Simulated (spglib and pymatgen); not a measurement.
Space group Fm-3m (No. 225); a = 10.857 Å, b = 10.857 Å, c = 10.857 Å, α = 90.00°, β = 90.00°, γ = 90.00°

| atom | site | symmetry | x | y | z |
|---|---|---|---|---|---|
| Cs | 8c | -43m | 0.2500 | 0.2500 | 0.2500 |
| Na | 4b | m-3m | 0.5000 | 0.5000 | 0.5000 |
| Sm | 4a | m-3m | 0.0000 | 0.0000 | 0.0000 |
| Cl | 24e | 4m.m | 0.0000 | 0.0000 | 0.2477 |

Question: With the formal charges Cs +1, Na +1, Sm +3, Cl -1, give the electrostatic site potentials and the Ewald energy per formula unit.

Answer: Ewald energy -70.76 eV per Cs2NaSmCl6 (-6828 kJ/mol). Potentials: Cs (8c) -7.14 V, Na (4b) -11.55 V, Sm (4a) -21.29 V, Cl (24e) 8.64 V (zero of potential: the cell average). This is the point-charge term alone, without repulsion, polarisation or covalency.

The structure is the DFT-relaxed one (GGA, GGA+U or r2SCAN) of Materials Project entry mp-580541. By spglib and pymatgen, symprec 0.01 Å.
